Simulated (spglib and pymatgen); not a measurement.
## Ce(Re₂Si)₂ in Cmmm

Space group Cmmm (No. 65); a = 4.167 Å, b = 13.776 Å, c = 4.116 Å, α = β = γ = 90.00°

```
atom  site  symmetry       x       y       z
----  ----  --------  ------  ------  ------
Ce      2a       mmm  0.0000  0.0000  0.0000
Si      4j       m2m  0.5000  0.0889  0.5000
Re      4j       m2m  0.5000  0.3114  0.5000
Re      4i       m2m  0.0000  0.3044  0.0000
```

Problem. Decompose the zone-centre vibrations into irreducible representations and say which are IR or Raman active.

Solution. Point group mmm, 7 atoms in the primitive cell, 21 modes. Γ = 3Ag + 3B1g + 3B3g + 4B1u + 4B2u + 4B3u. Acoustic: B1u + B2u + B3u. IR active: 3B1u + 3B2u + 3B3u. Raman active: 3Ag + 3B1g + 3B3g. Silent: none. (Labels as in phonopy's character tables, standard setting.)

The structure is the DFT-relaxed one (GGA, GGA+U or r2SCAN) of Materials Project entry mp-27861. (spglib and pymatgen; tolerance 0.01 Å.)
